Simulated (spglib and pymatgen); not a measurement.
```
CELL_PARAMETERS angstrom
      8.50800    -2.24898     0.00000
      8.50800     2.24898     0.00000
     -2.87448     0.00000     6.68729
ATOMIC_POSITIONS crystal
  Ba 0.85573 0.85573 0.41618
  Ba 0.14427 0.14427 0.58382
  Ba 0.00000 0.00000 0.00000
  Zn 0.67110 0.67110 0.96122
  Zn 0.32890 0.32890 0.03878
  As 0.79413 0.79413 0.83896
  As 0.20587 0.20587 0.16104
  As 0.51199 0.51199 0.67993
  As 0.48801 0.48801 0.32007
```

Q: Compute the reciprocal basis b1, b2, b3 (a_i·b_j = 2π δ_ij).

A: rows in 1/Å:
```
 0.3693  -1.3969   0.1587
 0.3693   1.3969   0.1587
 0.0000   0.0000   0.9396
```

Zone volume 0.9693 Å⁻³.

Q: How many irreducible k-points remain of a Γ-centred 10×10×7 mesh, with time reversal?

A: 196 of 700.

Structure: Materials Project mp-1079622, relaxed with DFT. (spglib and pymatgen; tolerance 0.01 Å.)
